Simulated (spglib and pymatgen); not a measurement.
An unreduced description of a crystal follows.

```yaml
crystal:
  lattice:
    - [6.90735, 2.61127, -8.34213]
    - [3.86149, 0.98370, 1.37514]
    - [1.55292, -3.41941, -1.91464]
  atoms:
    - { symbol: As, position: [0.22123, 0.08865, 0.65801] }
    - { symbol: As, position: [0.84953, 0.96035, 0.02971] }
    - { symbol: As, position: [0.84953, 0.46035, 0.52971] }
    - { symbol: As, position: [0.47783, 0.33205, 0.90141] }
    - { symbol: Ni, position: [0.34953, 0.46035, 0.52971] }
    - { symbol: Ni, position: [0.96580, 0.34408, 0.91344] }
    - { symbol: Ni, position: [0.34953, 0.96035, 0.02971] }
    - { symbol: Ni, position: [0.73326, 0.07662, 0.64598] }
    - { symbol: Pr, position: [0.10153, 0.70835, 0.27771] }
    - { symbol: Pr, position: [0.59753, 0.71235, 0.28171] }
```

Q: Determine the space group and list the independent atoms.

A: Tetragonal, point group 4/mmm, Pearson symbol tP10; the primitive cell holds 10 atoms. Sites, in one of the equivalent choices of origin:

Space group P4/nmm, origin choice 1 (No. 129); a = b = 4.215 Å, c = 9.412 Å, α = β = γ = 90.00°

```
atom  site  symmetry       x       y       z
----  ----  --------  ------  ------  ------
Pr      2c       4mm  0.0000  0.5000  0.2480
Ni      2a      -4m2  0.0000  0.0000  0.0000
Ni      2c       4mm  0.5000  0.0000  0.3837
As      2b      -4m2  0.5000  0.5000  0.5000
As      2c       4mm  0.5000  0.0000  0.1283
```

Structure: Materials Project mp-1087218, relaxed with DFT. Worked out with spglib and pymatgen to 0.01 Å.
